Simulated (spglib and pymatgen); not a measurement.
Simulated powder pattern, Co Kα, λ = 1.79026 Å (kinematic, ideal powder, no thermal factors, no anomalous dispersion; the 14 strongest lines at most, above 1 %, up to 2θ = 90°):

```
2θ (°)  I/Imax (%)
------  ----------
14.77           30
16.65           33
17.81           31
21.21           41
25.07           45
26.61           47
29.73          100
29.77           49
29.79           68
31.44           83
33.23           31
39.88           28
49.27           24
59.10           28
```

Pick the candidate that matches the pattern.
A. Sr3Fe2MoO9, C2/m (No. 12), a = 17.8344 Å, b = 8.0090 Å, c = 5.6302 Å, α = γ = 90.00°, β = 108.37°
B. Ca2FeMoO6, P2₁/c (No. 14), a = 5.4576 Å, b = 5.5972 Å, c = 9.5022 Å, α = γ = 90.00°, β = 124.52°
C. LiYMo3O8, P3m1 (No. 156), a = b = 6.2816 Å, c = 4.9627 Å, α = β = 90.00°, γ = 120.00°
D. LiFe(MoO4)2, P-1 (No. 2), a = 6.8680 Å, b = 7.2615 Å, c = 7.4881 Å, α = 91.02°, β = 110.18°, γ = 105.01°

D, LiFe(MoO4)2, P-1 (No. 2), a = 6.8680 Å, b = 7.2615 Å, c = 7.4881 Å, α = 91.02°, β = 110.18°, γ = 105.01°

Other candidates: Sr3Fe2MoO9, DFT-relaxed, Materials Project mp-1218650; Ca2FeMoO6, DFT-relaxed, Materials Project mp-18783; LiYMo3O8, DFT-relaxed, Materials Project mp-19431.

Structure: Materials Project mp-561087, relaxed with DFT. Analysis: spglib and pymatgen, 0.01 Å.
